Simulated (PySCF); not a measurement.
The bridging unit E of a benzo-fused heterole is swapped. Isolated molecules, 0 K electronic values unless said otherwise. Strings in code marks are SMILES.

All values below come from PySCF 2.14.0 with ωB97X-D3(BJ)/def2-TZVP // PBE0-D3(BJ)/def2-SVP. Excitations are Tamm–Dancoff values on a coarser integration grid. The basis has no diffuse functions, so Rydberg states are missing or too high.

A: E = N(C) (`Cn1ccc2ccccc21`)
B: E = [Si](C)(C) (`[Si]1(C)(C)C=Cc2c1cccc2`)
C: E = [Si](F)(F) (`C1[Si](F)(F)c2c(C=1)cccc2`)

Pick the species with the highest brightest of the four lowest singlets (TDA).

A (6.74 eV); next is C (6.66 eV).
